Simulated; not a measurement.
Related cells compared by their density of states at the Fermi level.

Cell A: a slab of Pt (fcc, Fm-3m) cut along (111), 4 atoms, hexagonal cell of 2.81 Å (6.8 Å²), symmetry P-3m1, 6.9 Å thick under 16 Å of vacuum, in-plane vectors held at the crystal's; planes from bottom to top: Pt × 4; all atoms within 0.5 Å of the crystal's sites, so no reconstruction; spin state with PBE: run without spin, k-point mesh 19×19×1.
```
Pt
1.0
    2.80863     0.00000     0.00000
    1.40432     2.43235     0.00000
    0.00000     0.00000    22.87971
Pt
4
Cartesian
  1.40432   0.81078   8.00598
  2.80863   1.62156  10.30592
  4.21295   2.43235  12.57379
  1.40432   0.81078  14.87373
```

Cell B: a slab of Pt (fcc, Fm-3m) cut along (111), 9 atoms, hexagonal cell of 2.81 Å (6.8 Å²), symmetry P-3m1, 18.3 Å thick under 16 Å of vacuum, in-plane vectors held at the crystal's; planes from bottom to top: Pt × 9; all atoms within 0.5 Å of the crystal's sites, so no reconstruction; spin state with PBE: run without spin, k-point mesh 19×19×1.
```xyz
9
Lattice="2.8086 0.0000 0.0000 1.4043 2.4323 0.0000 0.0000 0.0000 34.3459" Properties=species:S:1:pos:R:3 pbc="T T T"
Pt     1.4043     0.8108     8.0044
Pt     2.8086     1.6216    10.3133
Pt     4.2129     2.4323    12.5935
Pt     1.4043     0.8108    14.8793
Pt     2.8086     1.6216    17.1729
Pt     2.8086     0.0000    19.4666
Pt     1.4043     0.8108    21.7524
Pt     2.8086     1.6216    24.0326
Pt     0.0000     0.0000    26.3415
```

Cell C: a slab of Pt (fcc, Fm-3m) cut along (111), 18 atoms, hexagonal cell of 2.81 Å (6.8 Å²), symmetry P-3m1, 39.0 Å thick under 16 Å of vacuum, in-plane vectors held at the crystal's; planes from bottom to top: Pt × 18; all atoms within 0.5 Å of the crystal's sites, so no reconstruction; spin state with PBE: run without spin, k-point mesh 19×19×1.
```yaml
crystal:
  lattice:
    - [2.80863, 0.00000, 0.00000]
    - [1.40432, 2.43235, 0.00000]
    - [0.00000, 0.00000, 54.98503]
  atoms:
    - { symbol: Pt, position: [0.33333, 0.33333, 0.14555] }
    - { symbol: Pt, position: [0.66667, 0.66667, 0.18754] }
    - { symbol: Pt, position: [0.00000, 0.00000, 0.22901] }
    - { symbol: Pt, position: [0.33333, 0.33333, 0.27059] }
    - { symbol: Pt, position: [0.66667, 0.66667, 0.31230] }
    - { symbol: Pt, position: [0.00000, 0.00000, 0.35402] }
    - { symbol: Pt, position: [0.33333, 0.33333, 0.39572] }
    - { symbol: Pt, position: [0.66667, 0.66667, 0.43743] }
    - { symbol: Pt, position: [0.00000, 0.00000, 0.47914] }
    - { symbol: Pt, position: [0.33333, 0.33333, 0.52086] }
    - { symbol: Pt, position: [0.66667, 0.66667, 0.56257] }
    - { symbol: Pt, position: [0.00000, 0.00000, 0.60428] }
    - { symbol: Pt, position: [0.33333, 0.33333, 0.64598] }
    - { symbol: Pt, position: [0.66667, 0.66667, 0.68770] }
    - { symbol: Pt, position: [0.00000, 0.00000, 0.72941] }
    - { symbol: Pt, position: [0.33333, 0.33333, 0.77099] }
    - { symbol: Pt, position: [0.66667, 0.66667, 0.81246] }
    - { symbol: Pt, position: [0.00000, 0.00000, 0.85445] }
```

Plane-wave PAW calculations with the program, its default PAW set, cutoff 420 eV, 500 eV for r2SCAN. The structures are at rest with PBE, within the held lattices; other levels are single points on them. Neutral cells; Fermi-Dirac smearing of at most 0.10 eV in the solids, energies taken to zero width. The lattices are those relaxed with PBE, so at other levels the solids can be strained, which adds to the spread. No structure search was made; lower ones may exist. Spin-orbit coupling is left out. Values are for these cell sizes. A dispersion term ran beside these levels; it doesn't touch the electrons. Both spins, broadened by a Gaussian of 0.2 eV on the run's mesh.

Question: What does PBE give for the density of states at the Fermi level of each cell (states/eV per atom)?

Answer: 
```csv
cell,PBE
A,1.9
B,1.8
C,1.8
```

With PBE the value is lowest for B and C and highest for A.

Question: How do the other levels compare?

Answer: 
| system | r2SCAN |
|---|---|
| A | 1.8 |
| B | 1.7 |
| C | 1.7 |

With r2SCAN the value is lowest for B and C and highest for A.
